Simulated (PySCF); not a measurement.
Gas-phase reaction: 3 GaCl + 2 HCl ⇌ GaH2Cl + 2 GaCl2

Energies from PySCF, thermal terms from the rigid-rotor harmonic-oscillator model, ideal gas at 1 bar. † marks an energy on the PBE0/def2-TZVP geometry and frequencies. CCSD(T) freezes the core. Open shells (unrestricted): GaCl2 (multiplicity 2); the rest are closed-shell singlets. B3LYP is the form with VWN-RPA correlation. Ga: all electrons, no relativistic terms. GaH2Cl, GaCl2: computed as isolated molecules; such fragments, hydroxides, amides, oligomers or adducts are transient or little studied in the gas. CCSD(T) isn't extrapolated to the basis-set limit.

PBE0/def2-SVP† gives ΔH°(298 K) = -34 kJ.

What do B3LYP/def2-TZVP†, PBE/def2-TZVP†, CCSD(T)/def2-TZVPP† give?

B3LYP/def2-TZVP†: 45 kJ; PBE/def2-TZVP†: 12 kJ; CCSD(T)/def2-TZVPP†: -11 kJ. For scale, ΔH°(298 K) is -34 kJ at this level, 10 kJ at ωB97M-V/def2-TZVP†, and runs from -70 to 74 kJ over the 20 levels computed.
